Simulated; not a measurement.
Several settings converged on SnO2 (Cmm2, 6 atoms in the cell)

```xyz
6
Lattice="4.7258 0.0000 0.0000 0.0000 4.7258 0.0000 0.0000 0.0000 3.1804" Properties=species:S:1:pos:R:3 pbc="T T T"
Sn     0.0000     0.0000     0.0500
Sn     2.3629     2.3629     1.5902
O      1.4508     1.4508     0.0000
O      3.8137     0.9121     1.5902
O      0.9121     3.8137     1.5902
O      3.2750     3.2750     0.0000
```

Base method: PBE, PAW files (plane waves).

Base settings: basis.ecutwfc = 420 eV; kpoints.mp_grid.grid = 5 5 8; hamiltonian.xc = pbe; hamiltonian.pseudopotentials = {kind: paw} (the program's default PAW files); scf.occupations.method = fermi_dirac; scf.occupations.width = 0.01 eV.

The count of work is k-points × plane waves × bands × iterations; it is no time. Core times come from one kind of shared machine, to one figure; runs under 30 s give none.

**The cutoff for other potential files**

Level: DFT, PBE, plane waves, harder PAW files (source: dft).

In this ladder: hamiltonian.pseudopotentials = {kind: paw, source: dft}.

The second cell is the first with its lattice scaled by 0.98.

The mesh stays at the base's, so the ladder's end is converged at best in this setting alone.

The first pressure column holds the program's estimate of the finite-basis (Pulay) stress, which hides part of the cutoff error; the other is without it.

```csv
basis.ecutwfc,free energy less the last step's (meV/atom),energy of the compressed cell less the first (meV/atom),pressure (GPa),pressure without the Pulay estimate (GPa),largest difference of a force vector from the last step's (eV/Å),count of work / last,core time / last (rough)
420 eV,1569.71,94.99,14.25,-85.94,0.169,0.11,–
510 eV,367.02,93.19,13.50,-13.18,0.039,0.15,–
650 eV,37.69,90.11,12.86,8.91,0.002,0.21,–
790 eV,2.24,90.28,12.86,12.53,0.001,0.28,–
930 eV,0.43,90.31,12.87,12.86,0.000,0.36,0.3
1115 eV,0.26,90.30,12.87,12.86,0.000,0.47,0.5
1395 eV,0.14,90.30,12.87,12.86,0.000,0.66,0.7
1860 eV,0.00,90.30,12.87,12.86,0.000,1.0,1
```

Coarsest basis.ecutwfc that holds the forces within 0.01 eV/Å of the last step, with all finer ones: 650 eV, at 0.21 of the last step's count of work; the step before is off by 0.039 eV/Å.

Coarsest basis.ecutwfc that holds the pressure within 1 GPa of the last step, with all finer ones: 510 eV, at 0.15 of the last step's count of work; the step before is off by 1.4 GPa.

Coarsest basis.ecutwfc that holds the free energy within 2 meV/atom of the last step, with all finer ones: 930 eV, at 0.36 of the last step's count of work and about 0.3 of the last step's time; the step before is off by 2.2 meV/atom.

The energy difference between the two cells stays within 1 meV/atom of the last step's from 650 eV on, the total only from 930 eV on: much of the error is common to both cells and cancels.

At the lowest cutoff the pressure without the Pulay estimate lies 98.8 GPa under the last step's, the usual sign of Pulay stress in an incomplete plane-wave basis.

**The density cutoff**

The second cell is the first with its lattice scaled by 0.98.

The mesh stays at the base's, so the ladder's end is converged at best in this setting alone.

| basis.ecutrho_ratio | free energy less the last step's (meV/atom) | energy of the compressed cell less the first (meV/atom) | pressure (GPa) |
|---|---|---|---|
| 2 | -3.73 | 91.19 | 13.47 |
| 3 | 0.07 | 90.42 | 12.88 |
| 4 | 0.01 | 90.40 | 12.89 |
| 5 | 0.01 | 90.40 | 12.89 |
| 6 | 0.00 | 90.40 | 12.89 |
| 8 | 0.00 | 90.40 | 12.89 |
| 10 | 0.00 | 90.40 | 12.89 |
| 12 | 0.00 | 90.40 | 12.89 |
| 16 | 0.00 | 90.40 | 12.89 |

Coarsest basis.ecutrho_ratio that holds the energy of the compressed cell less the first within 0.2 meV/atom of the last step, with all finer ones: 3; the step before is off by 0.79 meV/atom.

Coarsest basis.ecutrho_ratio that holds the pressure within 0.05 GPa of the last step, with all finer ones: 3; the step before is off by 0.58 GPa.

Coarsest basis.ecutrho_ratio that holds the free energy within 1 meV/atom of the last step, with all finer ones: 3; the step before is off by 3.7 meV/atom.

The energy difference between the two cells stays within 1 meV/atom of the last step's from 2 on, the total only from 3 on: much of the error is common to both cells and cancels.

On the base run: the starting cell has typed, rounded lattice constants, without a prior relaxation at this level. Its lattice was rescaled by up to half a per cent. One atom was moved a little off its site on purpose. In the base run, with a pressure of about 13 GPa the cell is away from its equilibrium volume at this level. In the base run, forces exceed 1 eV/Å.

Keys are those of the program.
